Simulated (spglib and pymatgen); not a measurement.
## MnInBr3 structure problem

MnInBr3: orthorhombic, a = 9.5423 Å, b = 3.9768 Å, c = 15.3626 Å, α = 90.00°, β = 90.00°, γ = 90.00°.

Give the spacings of the planes (-2 3 -1) and (013) and the angle between them.

d(-2 3 -1) = 1.273 Å, d(013) = 3.141 Å, angle between normals 45.0°; both lie in the zone [5 3 -1].

Compute d for (312) and (-1 0 3) and their interplanar angle.

d(312) = 2.363 Å, d(-1 0 3) = 4.512 Å, angle between normals 94.6°; both lie in the zone [3 -11 1].

Compute d for (332) and (-1 -1 2) and their interplanar angle.

d(332) = 1.208 Å, d(-1 -1 2) = 3.312 Å, angle between normals 145.4°; both lie in the zone [1 -1 0].

Coordinates from mp-28912 of the Materials Project (computed, not measured). Analysis: spglib and pymatgen, 0.01 Å.
